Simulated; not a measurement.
**CaCu3 (built on the sites of a database entry of MgAg3): following an unstable mode**

Which phase does CaCu3 (built on the sites of a database entry of MgAg3) fall into along its unstable mode, and how much energy does it gain?

Program: an electronic-structure code. Level of theory: DFT PBEsol, scalar-relativistic, plane waves, PAW. Results are calculated unless marked as measured.

The structure was built from a prototype and need not be the compound's stable phase.

**1. Set-up**

The structure is cubic, space group Pm-3m (No. 221). The conventional cell has a = 3.975 Å, b = 3.975 Å, c = 3.975 Å, α = 90.00°, β = 90.00°, γ = 90.00°. Ca has 12 Cu at 2.81 Å nearest. Cu has 8 Cu at 2.81 Å and 4 Ca at 2.81 Å nearest. Farther neighbours are not listed.

Coordinates:

```cif
data_structure
_symmetry_space_group_name_H-M 'P 1'
_symmetry_Int_Tables_number 1
_cell_length_a 3.9752
_cell_length_b 3.9752
_cell_length_c 3.9752
_cell_angle_alpha 90.000
_cell_angle_beta 90.000
_cell_angle_gamma 90.000
_cell_volume 62.82
loop_
_atom_site_label
_atom_site_type_symbol
_atom_site_fract_x
_atom_site_fract_y
_atom_site_fract_z
_atom_site_occupancy
Ca1 Ca 0.00000 0.00000 0.00000 1
Cu2 Cu 0.00000 0.50000 0.50000 1
Cu3 Cu 0.50000 0.00000 0.50000 1
Cu4 Cu 0.50000 0.50000 0.00000 1
```

**2. The dispersion**

The cell comes from relaxations at this level that are not shown. Stability and thermal properties need the whole zone. Linear response on a 2×2×2 q mesh gives force constants as far as a supercell of that size would.

input.yaml

```yaml
crystal:
  lattice:
    - [3.9752433592, 0.0, 0.0]
    - [0.0, 3.9752433592, 0.0]
    - [0.0, 0.0, 3.9752433592]
  atoms:
    - { symbol: Ca, position: [0.0, 0.0, 0.0] }
    - { symbol: Cu, position: [0.0, 0.5, 0.5] }
    - { symbol: Cu, position: [0.5, 0.0, 0.5] }
    - { symbol: Cu, position: [0.5, 0.5, 0.0] }
kpoints:
  mp_grid: { grid: [10, 10, 10] }
hamiltonian:
  xc: pbesol
scf:
  occupations: { method: methfessel_paxton, width: 0.15 }
output:
  eigenvalues: true
phonons:
  method: dfpt
  qmesh: [2, 2, 2]
  temperatures: { t_max: 1000, t_step: 50 }
  qpath:
    path:
      - [[0.0, 0.0, 0.0], [0.0, 0.5, 0.0], [0.5, 0.5, 0.0], [0.0, 0.0, 0.0], [0.5, 0.5, 0.5], [0.0, 0.5, 0.0]]
      - [[0.5, 0.5, 0.5], [0.5, 0.5, 0.0]]
    npoints: 10
```

Command:

```sh
$ dft run input.yaml --threads 8 --pin off --max-ram 14336MiB --backend cpu --events-out ev --progress --plain --runs-dir out
```

Numbers of over 12 decimals in the logs are rounded to 6 here.

Output:

```text
Engine: dft, aarch64-unknown-linux-gnu
Pseudopotentials: kind: paw
Pseudopotential: Ca, paw, valence charge 10, recommended cutoff 420 eV (normal), Ca.paw
Pseudopotential: Cu, paw, valence charge 19, recommended cutoff 420 eV (normal), Cu.paw
Functional definition: PBEsol
  exchange = pbesol_x
  correlation = pbesol_c
Crystal: 4 atoms, lattice volume = 62.819 Å³
Basis set: ecut = 420 eV, 1237 PW (Γ), exchange–correlation on 54×54×54 points (8 copies of the dense FFT grid, shifted against one another)
Bands: 41, of which v1, the nominal top of the filled ones, is band 34 counted from 1 (33 counted from 0)
Symmetry: 48 space group operations
k-points: 56 of 1000
Non-local potential: Ca, projectors of the file, l = 0: 3, l = 1: 2, l = 2: 2
Non-local potential: Cu, projectors of the file, l = 0: 3, l = 1: 2, l = 2: 3, l = 3: 1
PAW form: soft (Blöchl's): semilocal exchange-correlation on the pseudo side does not see the compensation charge
PAW frozen core: Ca, regenerated for the run's functional, and the local potential with it (the file was generated under x = pbe(κ = 0.804, μ = 0.219515), c = pbe(β = 0.066725))
PAW frozen core: Cu, regenerated for the run's functional, and the local potential with it (the file was generated under x = pbe(κ = 0.804, μ = 0.219515), c = pbe(β = 0.066725))
PAW one-centre angular grid: Ca, 110 points (default); XC on 64 Gauss nodes
PAW one-centre angular grid: Cu, 590 points (default); XC on 64 Gauss nodes
Initial density: superposition of atomic densities (neutral atoms: chi_scale 0, normalization atom), corrected by the library's trained network
Initial wavefunctions: pseudopotential atomic-orbital guess
Functional: x = pbesol(κ = 0.804, μ = 0.123457), c = pbesol(β = 0.046)
SCF iter   1: F=—  HF=-21559.201645 eV  |F-HF|=—  |Δ(HF+E_count)|=         —  Δρ=1.65e-2  dr2=9.75e-2  ethr=1.77e-3  ⟨swp⟩=8.0  Hψ=9984  notcnv=0
preconditioner: auto → Kerker (q_TF=auto, 2.758 Å⁻¹)  [metal: Δε(μ)=0.055 eV  Ē_g=9.447 eV  σ=0.150 eV  W_gap=0.31  n_scr=26 (ndim 8)  ℏωp=30.0 eV  f_vac=0.000  D(μ)=1.74/eV (n_scr^D=18)]
SCF iter   2: F=—  HF=-21559.181053 eV  |F-HF|=—  |Δ(HF+E_count)|=   2.06e-2  S|Δr|=    0.00e0  Δρ=3.37e-3  dr2=5.39e-3  ethr=1.46e-4  ⟨swp⟩=2.0  Hψ=3730  notcnv=0  defer=5
SCF iter   3: F=—  HF=-21559.179951 eV  |F-HF|=—  |Δ(HF+E_count)|=   1.10e-3  S|Δr|=    0.00e0  Δρ=1.93e-3  dr2=2.02e-3  ethr=8.05e-6  ⟨swp⟩=1.4  Hψ=2248  notcnv=0  defer=5
SCF iter   4: F=—  HF=-21559.179306 eV  |F-HF|=—  |Δ(HF+E_count)|=   6.46e-4  S|Δr|=    0.00e0  Δρ=2.69e-4  dr2=2.36e-5  ethr=3.01e-6  ⟨swp⟩=2.7  Hψ=3497  notcnv=0  defer=5
SCF iter   5: F=—  HF=-21559.179356 eV  |F-HF|=—  |Δ(HF+E_count)|=   5.03e-5  S|Δr|=    0.00e0  Δρ=7.81e-5  dr2=3.13e-6  ethr=3.52e-8  ⟨swp⟩=2.0  Hψ=4087  notcnv=0  defer=5
SCF iter   6: F=—  HF=-21559.179357 eV  |F-HF|=—  |Δ(HF+E_count)|=   7.67e-7  S|Δr|=    0.00e0  Δρ=2.49e-5  dr2=3.62e-7  ethr=4.67e-9  ⟨swp⟩=2.0  Hψ=2408  notcnv=0  defer=5
SCF iter   7: F=—  HF=-21559.179357 eV  |F-HF|=—  |Δ(HF+E_count)|=   3.83e-8  S|Δr|=    0.00e0  Δρ=4.28e-6  dr2=1.08e-8  ethr=5.41e-10  ⟨swp⟩=2.2  Hψ=2670  notcnv=0  defer=5
SCF iter   8: F=—  HF=-21559.179357 eV  |F-HF|=—  |Δ(HF+E_count)|=  2.55e-11  S|Δr|=    0.00e0  Δρ=1.44e-6  dr2=9.56e-10  ethr=1.61e-11  ⟨swp⟩=2.0  Hψ=3293  notcnv=0  defer=5
SCF iter   9: F=—  HF=-21559.179357 eV  |F-HF|=—  |Δ(HF+E_count)|=  9.82e-11  S|Δr|=    0.00e0  Δρ=2.66e-7  dr2=3.94e-11  ethr=1.43e-12  ⟨swp⟩=2.0  Hψ=2885  notcnv=0  defer=5
SCF iter  10: F=-21559.179357 eV  HF=-21559.179357 eV  |F-HF|=0.00e0  |Δ(HF+E_count)|=  3.64e-12  S|Δr|=    0.00e0  Δρ=7.43e-8  dr2=5.14e-12  ethr=1.00e-12  ⟨swp⟩=8.8  Hψ=10980  notcnv=0
SCF 1 converged in 10 iterations: F = -21559.179357 eV  dr2 = 5.14e-12
  greatest PAW one-centre occupation: 1.000 electrons in one spin orbital (limit 2), on the Cu atom at site 3 (counted from 0), in its partial waves of l = 0
phonons: the bands overlap, so this run is a metal and interpolates without the dipole-dipole term. If the crystal is really an insulator or semiconductor, its LO-TO splitting is missing
NSCF: frozen V_eff on 56 k-points
NSCF: frozen V_eff on 216 k-points
DFPT response loops at q = (0, 0, 0) (fractional): preconditioner auto → Kerker (q_TF=auto, 2.758 Å⁻¹) (partly filled bands, converged f_vac=0.000); β = 1.00, the filter's whole step (`scf.mixing.beta` (0.50) is not read by the response loops under this deck's `scf.mixing.preconditioner`; to damp them name `kerker` or `kerker_dos`, under which they read `scf.mixing.beta`, and type it under 1.00, their step now; both keys bind the ground state too); Broyden in place of MSR1
NSCF: frozen V_eff on 432 k-points
DFPT response loops at q = (0, 0, -0.5) (fractional): mixed as the last ones told, above
NSCF: frozen V_eff on 432 k-points
DFPT response loops at q = (0, -0.5, -0.5) (fractional): mixed as the last ones told, above
NSCF: frozen V_eff on 432 k-points
DFPT response loops at q = (-0.5, -0.5, -0.5) (fractional): mixed as the last ones told, above
SCF converged after 10 iterations
Stability not checked: this state was not tested for a lower state beside it, because cold or Methfessel-Paxton smearing, or corrected tetrahedra, fill the levels in a way that the test cannot read (fill_not_monotonic; see scf.lower_state_search)
Free energy (F): -21559.179357 eV
Harris-Foulkes:  -21559.179357 eV  (|F-HF|=0.00e0)
Internal energy: -21559.180881 eV  (E = F + TS)
E sigma→0 (E₀):  -21559.179738 eV
Entropy (-TS):   0.001524 eV (0.381 meV/atom)
Fermi energy:    12.746592 eV
Step filling:    the computed levels leave a gap of 0.0739 eV = 0.5 smearing widths at the electron count; against every level under it full and every level over it empty, smearing changes F+E_penalty+E_count by +1.903 meV and its σ→0 estimate by +1.522 meV
--- Per-component energies (eV) ---
  E_band       = -1388.093758
  E_kinetic    = 1181.438359
  E_local      = -14715.286323  (includes V_loc(G=0)·N_el)
  E_nonlocal   = 1243.820145
  E_hartree    = 6419.496244
  E_xc         = -401.220557
  E_vxc        = -514.262571  (∫ρ·V_xc dr)
  E_paw        = -5720.977845  (= ΣΔE_a)
  E_vpaw       = -1422.796539  (= ΣTr[D̂ρ^β])
  E_aug_tail   = 0.000856  (compensation charges beyond the density's cutoff)
  E_ewald      = -9567.189161
  E_core_change = 0.737401  (= ΣΔE_core)
  E_smearing   = 0.001524  (= −TS)
  E_closure    = -0.000000  (closes the sum)
  Σ components = -21559.179357   (vs F -21559.179357, Δ=0.00e0)
--- Band table (eV; the first three rows and the last of 56) ---
  k-point 0: bands = [... 30 lower, 10.7834, 10.7834, 14.5194, 14.5194, 14.5891, 14.5891, 14.5891, 17.9049, ... 3 higher]
  k-point 1: bands = [... 30 lower, 10.7125, 10.7835, 13.3953, 14.5290, 14.6097, 14.6097, 15.4950, 17.8898, ... 3 higher]
  k-point 2: bands = [... 30 lower, 10.5283, 10.7836, 12.1653, 14.5577, 14.6275, 14.6275, 16.2214, 17.8872, ... 3 higher]
  k-point 55: bands = [... 30 lower, 10.6459, 11.7794, 13.0029, 13.0029, 13.0029, 13.0412, 13.0412, 13.0412, ... 3 higher]
--- Phonons (Γ-DFPT): 3 representative perturbations + reference (Σ response iterations 11) ---
  ASR residual: 3.710e-5 → 0.000e0 eV/Å²; symmetrization residual: 1.246e-5 eV/Å²
  ASR residual per site (eV/Å²): 2.12e-5 3.71e-5 3.71e-5 3.71e-5
  Γ frequencies (cm⁻¹): -48.86 -48.86 -48.86 0.00 0.00 0.00 140.13 140.13 140.13 250.24 250.24 250.24
--- Phonons (arbitrary-q DFPT): 4 irreducible q on the 2×2×2 mesh ---
  q = [0.0000, 0.0000, 0.0000] (star 1, of the zone-centre solve; hermiticity 3.68e-6, symmetrization 5.78e-12): -48.86 -48.86 -48.86 0.00 0.00 0.00 140.13 140.13 140.13 250.24 250.24 250.24
  q = [0.0000, 0.0000, -0.5000] (star 3, 7 solved perturbations in 1332 linear systems a pass and spin channel, the states on 216 of 1000 k-point pairs; hermiticity 2.01e-6, symmetrization 9.05e-13): -48.58 -48.58 -16.20 72.72 72.72 129.73 131.72 134.05 134.05 237.21 237.21 239.41
  q = [0.0000, -0.5000, -0.5000] (star 3, 7 solved perturbations in 1332 linear systems a pass and spin channel, the states on 216 of 1000 k-point pairs; hermiticity 6.99e-9, symmetrization 1.49e-12): -51.57 -40.74 51.08 80.25 80.25 124.58 126.95 126.95 146.16 209.42 254.25 254.25
  q = [-0.5000, -0.5000, -0.5000] (star 1, 3 solved perturbations in 468 linear systems a pass and spin channel, the states on 216 of 1000 k-point pairs; hermiticity 2.79e-6, symmetrization 1.51e-12): -61.56 -61.56 -61.56 -57.03 -57.03 45.91 145.71 145.71 145.71 257.07 257.07 257.07
  sum rule: each row above includes the acoustic sum rule's correction from the zone centre's row sums; it moved no ω² by more than (0.40 cm⁻¹)²
  mesh force constants: q→R imaginary residual 1.76e-17; ASR residual 3.710e-5 → 0.000e0 eV/Å²; symmetrization residual 2.665e-15 eV/Å²
  interpolated dispersion: 62 rows × 12 modes
  density of states and harmonic sums: on the 16×16×16 q-mesh, interpolated from the force constants of a 2×2×2 supercell (no non-analytic term)
  largest difference from the sums on the solved wave vectors: F 2.52e-1 eV, S 3.25e-4 and C_V 7.60e-5 eV/K
  zero-point energy: 0.085535 eV/cell   skipped modes (ω ≤ 0): 421, of them read as no rigid motion or as one in doubt: 418 (2.406e0 modes/cell left out, lowest -61.56 cm⁻¹)   left out of the sums: 2.01e-1 of the cell's modes: C_V's classical limit lies that fraction below 3 k_B per atom; for a crystal, a wire or a layer, F and S can be off by more, and a phonons.interpolated_qmesh denser along its periods is the remedy for the sampling
```

Run time: 5 min. Hardware: 8 threads of Arm Neoverse N1, shared host; peak memory 1.7 GiB; 37 min of CPU time.

Reading the cycles: dr2 is the Hartree energy of the density residual (eV), the measure of convergence; HF is the Harris–Foulkes estimate of the energy, which meets the free energy F at convergence.

This step gave:

```
volume per atom                                         : 15.70 Å³
gap on the k-mesh                                       : 0 eV
sum-rule residual before enforcement                    : 3.71e-5 eV/Å²
lowest frequency on the path                            : -61.56 cm⁻¹
point group                                             : m-3m
highest frequency on the path or at a solved wavevector : 257.1 cm⁻¹
highest optical mode at the zone centre (no LO-TO term) : 250.2 cm⁻¹
lowest optical zone-centre mode                         : -48.86 cm⁻¹
lowest mode on the q mesh (acoustic modes at Γ apart)   : -61.56 cm⁻¹
```

Frequencies (cm⁻¹) solved at each irreducible wavevector; negative means imaginary. Frequencies by wavevector, by row:

```tsv
q in reciprocal lattice units	star	mode 1	mode 2	mode 3	mode 4	mode 10	mode 11	mode 12
0 0 0	1	-48.9	-48.9	-48.9	0	250.2	250.2	250.2
0 0 -0.5	3	-48.6	-48.6	-16.2	72.7	237.2	237.2	239.4
0 -0.5 -0.5	3	-51.6	-40.7	51.1	80.2	209.4	254.2	254.2
-0.5 -0.5 -0.5	1	-61.6	-61.6	-61.6	-57	257.1	257.1	257.1
```

Interpolated from a 2×2×2 q mesh, rough between the solved points. The phonon branches at the labelled points (cm⁻¹):

```tsv
point	branch 1	branch 2	branch 3	branch 4	branch 9	branch 10	branch 11	branch 12
Γ	-49	-49	-49	0	140	250	250	250
halfway	-47	-47	-33	49	137	244	244	246
X	-49	-49	-16	73	134	237	237	239
halfway	-50	-45	34	79	138	226	246	248
M	-52	-41	51	80	146	209	254	254
halfway	-48	-47	8	60	138	236	236	254
Γ	-49	-49	-49	0	140	250	250	250
halfway	-48	-48	27	46	139	223	252	252
R	-62	-62	-62	-57	146	257	257	257
halfway	-49	-49	25	39	140	234	250	252
X	-49	-49	-16	73	134	237	237	239
jump to R	-62	-62	-62	-57	146	257	257	257
halfway	-53	-50	23	23	146	239	256	256
M	-52	-41	51	80	146	209	254	254
```

Symmetry leaves 4 wavevectors to solve. The lowest mode among them, the acoustic zeros apart, lies at q = (-0.5, -0.5, -0.5) and is imaginary, 61.6i cm⁻¹, so the energy falls along it.

**3. The mode frozen in, largest atomic shift 0 Å**

The mode followed lies at q = (-0.5, -0.5, -0.5) with frequency 61.6i cm⁻¹ and is 3-fold degenerate, the softest among the wavevectors solved. At small amplitude the distorted cell has space group no. 74 by a symmetry search on the positions. The undistorted cell that holds it gives the zero of energy on the same k mesh.

System of this step: CaCu3 (built on the sites of a database entry of MgAg3). Symmetry: Pm-3m, No. 221, cubic system. Conventional cell: a = 3.975 Å, b = 3.975 Å, c = 3.975 Å, α = 90.00°, β = 90.00°, γ = 90.00°. Nearest to Ca lie 12 Cu at 2.81 Å. Nearest to Cu lie 8 Cu at 2.81 Å and 4 Ca at 2.81 Å. Farther neighbours are not listed.

input.yaml

```yaml
crystal:
  lattice:
    - [3.9752433592, 3.9752433592, 0.0]
    - [3.9752433592, 0.0, 3.9752433592]
    - [3.9752433592, 0.0, -3.9752433592]
  atoms:
    - { symbol: Ca, position: [0.0, 0.0, 0.0] }
    - { symbol: Ca, position: [0.0, 0.5, 0.5] }
    - { symbol: Cu, position: [0.5, 0.0, 0.5] }
    - { symbol: Cu, position: [0.5, 0.5, 0.0] }
    - { symbol: Cu, position: [0.0, 0.5, 0.0] }
    - { symbol: Cu, position: [0.0, 0.0, 0.5] }
    - { symbol: Cu, position: [0.5, 0.0, 0.0] }
    - { symbol: Cu, position: [0.5, 0.5, 0.5] }
kpoints:
  mp_grid: { grid: [8, 8, 8] }
hamiltonian:
  xc: pbesol
scf:
  occupations: { method: methfessel_paxton, width: 0.15 }
output:
  forces: true
  stress: true
  eigenvalues: true
```

Output:

```text
[...]
Crystal: 8 atoms, lattice volume = 125.638 Å³
Basis set: ecut = 420 eV, 2445 PW (Γ), exchange–correlation on 80×80×80 points (8 copies of the dense FFT grid, shifted against one another)
Bands: 81, of which v1, the nominal top of the filled ones, is band 67 counted from 1 (66 counted from 0)
Symmetry: 96 space group operations
[...]
k-points: 29 of 512
[...]
k-point 0: bands = [... 63 lower, 11.7801, 13.0020, 13.0020, 13.0020, 13.0409, 13.0409, 13.0409, 14.5186, ... 10 higher]
  k-point 1: bands = [... 63 lower, 11.1893, 12.6470, 12.7578, 12.7578, 13.4106, 13.4106, 13.7968, 13.7968, ... 10 higher]
  k-point 2: bands = [... 63 lower, 10.7268, 12.4053, 12.6233, 12.6233, 13.2247, 13.2247, 13.5922, 13.8944, ... 10 higher]
  k-point 28: bands = [... 63 lower, 10.5479, 10.6061, 10.6061, 12.9702, 12.9702, 13.8102, 13.8102, 14.9685, ... 10 higher]
[key lines of the parts left out:]
SCF converged after 7 iterations
Free energy (F): -43118.351784 eV
Fermi energy:    12.742125 eV
P = ⅓ Tr σ = -0.0111 GPa (-0.111 kbar)
```

The job ended after 4.8 s (8 threads; peak memory 0.82 GiB; 35 s of CPU time).

This step gave:

- pressure: -0.01112 GPa
- energy from the undistorted cell: 0 meV/atom

The run ends at a pressure of -0.01 GPa.

**4. The mode frozen in, largest atomic shift 0.32 Å**

The atoms are moved along the unstable eigenvector, the largest shift by 0.32 Å, with the cell fixed.

input.yaml, the sections that differ from step 3:

```yaml
crystal:
  lattice:
    - [3.9752433592, 3.9752433592, 0.0]
    - [3.9752433592, 0.0, 3.9752433592]
    - [3.9752433592, 0.0, -3.9752433592]
  atoms:
    - { symbol: Ca, position: [0.0569208347, -0.0569208347, 0.0] }
    - { symbol: Ca, position: [-0.0569208347, 0.5569208347, 0.5] }
    - { symbol: Cu, position: [0.4443451487, 0.0556548513, 0.5] }
    - { symbol: Cu, position: [0.5556548513, 0.4443451487, 0.0] }
    - { symbol: Cu, position: [0.0, 0.4721725743, -0.0278274257] }
    - { symbol: Cu, position: [0.0, 0.0278274257, 0.5278274257] }
    - { symbol: Cu, position: [0.5, 0.0278274257, 0.0278274257] }
    - { symbol: Cu, position: [0.5, 0.4721725743, 0.4721725743] }
# kpoints, hamiltonian, scf, output: as in step 3
```

Output:

```text
[...]
Crystal: 8 atoms, lattice volume = 125.638 Å³
Basis set: ecut = 420 eV, 2445 PW (Γ), exchange–correlation on 80×80×80 points (8 copies of the dense FFT grid, shifted against one another)
Bands: 81, of which v1, the nominal top of the filled ones, is band 67 counted from 1 (66 counted from 0)
Symmetry: 8 space group operations
[...]
k-points: 95 of 512
[...]
k-point 0: bands = [... 63 lower, 11.8488, 12.8320, 12.8540, 12.9027, 12.9208, 12.9783, 13.0492, 14.3431, ... 10 higher]
  k-point 1: bands = [... 63 lower, 11.2394, 12.4294, 12.5965, 12.7271, 13.3127, 13.3926, 13.8887, 13.9302, ... 10 higher]
  k-point 2: bands = [... 63 lower, 10.7803, 12.1563, 12.4287, 12.5947, 13.3596, 13.5488, 13.6781, 13.9776, ... 10 higher]
  k-point 94: bands = [... 63 lower, 10.5731, 10.7966, 11.6551, 12.0013, 12.1939, 14.5331, 14.6764, 14.7252, ... 10 higher]
[key lines of the parts left out:]
SCF converged after 8 iterations
Free energy (F): -43118.458516 eV
Fermi energy:    12.796889 eV
P = ⅓ Tr σ = 1.6157 GPa (16.157 kbar)
```

Run time: 17 s. Hardware: 8 threads; peak memory 1.2 GiB; 2.1 min of CPU time.

This step gave:

```
pressure                         : 1.616 GPa
energy from the undistorted cell : -13.50 meV/atom
```

The energy, extrapolated to zero smearing, is -13.50 meV/atom against the undistorted cell.

The run ends at a pressure of 1.62 GPa, with forces up to 0.031 eV/Å.

**5. Energy along the mode, all amplitudes (two of the runs are shown above)**

An imaginary frequency means negative curvature, so the energy should fall and then rise again as anharmonic terms take over.

Numbers from this step:

| Property | Result |
| --- | --- |
| depth at the lowest point sampled | 13.50 meV/atom |
| largest atomic shift at that point | 0.32 Å |

The energy from the parent by largest atomic shift:

```tsv
largest atomic shift (Å)	energy from the parent (meV/atom)
0.000	0
0.040	-0.483
0.080	-1.87
0.140	-5.20
0.220	-10.3
0.320	-13.5
0.450	0.628
0.600	72.8
```

Displacement at unit largest shift by atom:

```tsv
atom	x (Å)	y (Å)	z (Å)	size
Ca1	0.000	0.707	-0.707	1.000
Ca2	0.000	-0.707	0.707	1.000
Cu3	0.000	-0.691	0.691	0.977
Cu4	0.000	0.691	-0.691	0.977
Cu5	-0.691	0.000	0.000	0.691
Cu6	0.691	0.000	0.000	0.691
Cu7	0.691	0.000	0.000	0.691
Cu8	-0.691	0.000	0.000	0.691
```

The lowest of the steps tried is at 0.32 Å, 13.5 meV/atom below the parent; the bottom of the well need not coincide with a step.

(Continued in part 2 of 2.)

[Logs are printed without paths, hosts, clocks, repeated set-up lines and the standing remarks that a program may print on its own settings, such as how far it seeks lower states.]

[Hosts, paths, dates, database ids (printed as entryN), source tags and the programs' standing remarks are cut or masked in the printed files.]
